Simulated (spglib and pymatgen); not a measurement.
## Bi2Pt in P31m

Space group P31m (No. 157); a = 6.6200 Å, b = 6.6200 Å, c = 6.3472 Å, α = 90.00°, β = 90.00°, γ = 120.00°

| atom | site | symmetry | x | y | z |
|---|---|---|---|---|---|
| Bi | 1a | 3.m | 0.0000 | 0.0000 | 0.3312 |
| Bi | 2b | 3.. | 0.3333 | 0.6667 | 0.2128 |
| Bi | 3c | ..m | 0.3874 | 0.3874 | 0.7339 |
| Pt | 3c | ..m | 0.7343 | 0.7343 | 0.9999 |

Problem. Describe the stacking of atomic layers parallel to (001) and the surface mesh of an ideal cut.

Solution. Surface mesh 6.620 Å × 6.620 Å, angle 120.0°, area 37.95 Å². The stacking repeats (up to a lateral shift) every 6.347 Å. Layers (atoms within 0.1 Å grouped), per mesh:

```
layer  height (Å)  atoms  gap to next (Å)
-----  ----------  -----  ---------------
1            0.00    Bi3             1.69
2            1.69    Pt3             1.35
3            3.04    Bi2             0.75
4            3.79     Bi             2.56
```

Structure: Materials Project mp-1078313, relaxed with DFT. Worked out with spglib and pymatgen to 0.01 Å.
